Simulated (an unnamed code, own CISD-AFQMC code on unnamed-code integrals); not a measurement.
H2Ge, SMILES `[GeH2]` (excited triplet) (charge 0, multiplicity 3). This triplet is an excited state, 0.98 eV above the relaxed singlet at the level composite: frozen-core CCSD(T) with HF/cc-pV5Z and the correlation energy extrapolated as X^-3 from cc-pVQZ and cc-pV5Z, plus phaseless AFQMC minus CCSD(T) in cc-pVTZ // PBE0-D3(BJ)/def2-TZVP (unnamed code), with a statistical error of ±0.00 eV.

Z-matrix (Å, degrees):
```
Ge
H 1 1.5406
H 1 1.5406 2 120.02
```
Charge 0, spin multiplicity 3.

Frozen-core energies in cc-pVTZ from the unnamed code at a geometry from PBE0-D3(BJ)/def2-TZVP; the HF reference has <S^2> = 2.01 and the T1 diagnostic is 0.013.

```
level  energy (Ha)
-----  -----------
HF     -2076.50162
MP2    -2076.66396
CCSD   -2076.68214
```

Task: Estimate the energies of CCSD(T), CCSDT, phaseless AFQMC, CISD trial (own CISD-AFQMC code on the unnamed code integrals; ±0.10 mHa) and CCSDT(Q), and give each level's difference from CCSDT(Q).

Result: 
```csv
level,energy (Ha),difference from CCSDT(Q) (mHa)
MP2,-2076.66396,25.34
CCSD,-2076.68214,7.16
CCSD(T),-2076.68914,0.16
CCSDT,-2076.68956,-0.25
"phaseless AFQMC, CISD trial (own CISD-AFQMC code on the unnamed code integrals; ±0.10 mHa)",-2076.68928,0.02
CCSDT(Q),-2076.68930,0.00
```
